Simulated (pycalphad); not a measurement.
An equivalent pycalphad script:

```python
from pycalphad import Database, equilibrium, calculate, variables as v
import numpy as np
db = Database('COST507.tdb')
comps = ['CU', 'MG', 'VA']
phases = ['CUMG2', 'FCC_A1', 'HCP_A3', 'LAVES_C15', 'LIQUID']
eq = equilibrium(db, comps, phases, {v.X('MG'): 0.1512, v.T: np.arange(1600, 349, -25), v.P: 101325, v.N: 1}, output=['HM', 'SM'])
```

Computed with pycalphad from the COST 507 light-alloy database (1999), at 1 atm. No gas phase is included, though pure Mg would boil below 1600 K. The database dates from 1999; later assessments differ in places, in temperatures and in the compounds included. Amounts are mole fractions of atoms. Diffusion is slow at the low end, where real alloys seldom reach equilibrium.

Results at three of the temperatures:

```
T = 1500.00 K, P = 101325 Pa, N = 1 mol of atoms
G = -94129 J/mol, H = 41396 J/mol, S = 90.35 J/(mol K)  (SER reference)
chemical potentials (J/mol): Cu -86632, Mg -136210
phase             fraction      x(Cu)      x(Mg)
LIQUID              1.0000     0.8488     0.1512
```

```
T = 925.00 K, P = 101325 Pa, N = 1 mol of atoms
G = -47201 J/mol, H = 12717 J/mol, S = 64.78 J/(mol K)  (SER reference)
chemical potentials (J/mol): Cu -42070, Mg -76006
phase             fraction      x(Cu)      x(Mg)
FCC_A1              0.6474     0.9384     0.0616
LAVES_C15           0.3526     0.6842     0.3158
```

```
T = 375.00 K, P = 101325 Pa, N = 1 mol of atoms
G = -17793 J/mol, H = -3039 J/mol, S = 39.34 J/(mol K)  (SER reference)
chemical potentials (J/mol): Cu -12673, Mg -46536
phase             fraction      x(Cu)      x(Mg)
FCC_A1              0.5542     0.9951     0.0049
LAVES_C15           0.4458     0.6670     0.3330
```

Changes of the phase set, refined by bisection:

```
T (K)   phases above     phases below
------  ------------  ---------------
1114.5        liquid     fcc + liquid
998.6   fcc + liquid  fcc + LAVES_C15
```

Database names, with the compositions (at.%) that they take in these runs: LAVES_C15: Cu 67-69 Mg 31-33. FCC_A1 is fcc.
